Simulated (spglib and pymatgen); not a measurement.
Space group P6₃/mmc (No. 194); a = b = 5.510 Å, c = 4.341 Å, α = β = 90.00°, γ = 120.00°

```tsv
atom	site	symmetry	x	y	z
Re	2d	-6m2	0.6667	0.3333	0.2500
Os	6h	mm2	0.1672	0.3344	0.2500
```

Q: Which lines does a powder of this crystal give with Mo Kα radiation (λ = 0.71073 Å)?

A: Simulated powder pattern, Mo Kα, λ = 0.71073 Å (kinematic, ideal powder, no thermal factors, no anomalous dispersion; the 30 strongest lines at most, above 1 %, up to 2θ = 45°):

```csv
2θ (°),d (Å),I/Imax (%),hkl
17.13,2.386,23,(2 0 -2 0)
18.84,2.171,25,(0002)
19.57,2.091,100,(2 0 -2 1)
25.57,1.606,16,(2 0 -2 2)
29.90,1.377,20,(2 2 -4 0)
33.38,1.237,22,(2 0 -2 3)
34.66,1.193,3.2,(4 0 -4 0)
35.58,1.163,24,(2 2 -4 2)
35.99,1.150,17,(4 0 -4 1)
38.23,1.085,3.2,(0004)
39.74,1.045,4.2,(4 0 -4 2)
42.16,0.988,3.4,(2 0 -2 4)
```

Structure: Materials Project mp-867141, relaxed with DFT. By spglib and pymatgen, symprec 0.01 Å.
